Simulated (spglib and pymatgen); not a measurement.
Space group P4/nbm, origin choice 1 (No. 125); a = b = 6.0693 Å, c = 15.7029 Å, α = β = γ = 90.00°

| atom | site | symmetry | x | y | z |
|---|---|---|---|---|---|
| Sm | 4h | 2.mm | 0.0000 | 0.5000 | 0.2505 |
| Ga | 4g | 4.. | 0.0000 | 0.0000 | 0.1877 |
| Ga | 4g | 4.. | 0.0000 | 0.0000 | 0.3431 |
| Ga | 8m | ..m | 0.2508 | 0.2492 | 0.0894 |
| Ga | 8m | ..m | 0.1718 | 0.3282 | 0.4292 |
| Pd | 2c | -42m | 0.0000 | 0.5000 | 0.0000 |

### Question
Describe the stacking of atomic layers parallel to (100) and the surface mesh of an ideal cut.

### Answer
Surface mesh 6.069 Å × 15.703 Å, angle 90.0°, area 95.30 Å². The stacking repeats (up to a lateral shift) every 6.069 Å. Layers (atoms within 0.1 Å grouped), per mesh:

```
layer  height (Å)       atoms  gap to next (Å)
-----  ----------  ----------  ---------------
1            0.00  Ga4 Pd Sm2             1.04
2            1.04         Ga2             0.47
3            1.52         Ga4             0.47
4            1.99         Ga2             1.04
5            3.03  Ga4 Pd Sm2             1.04
6            4.08         Ga2             0.47
7            4.55         Ga4             0.47
8            5.03         Ga2             1.04
```

Structure: Materials Project mp-1193493, relaxed with DFT. Worked out with spglib and pymatgen to 0.01 Å.
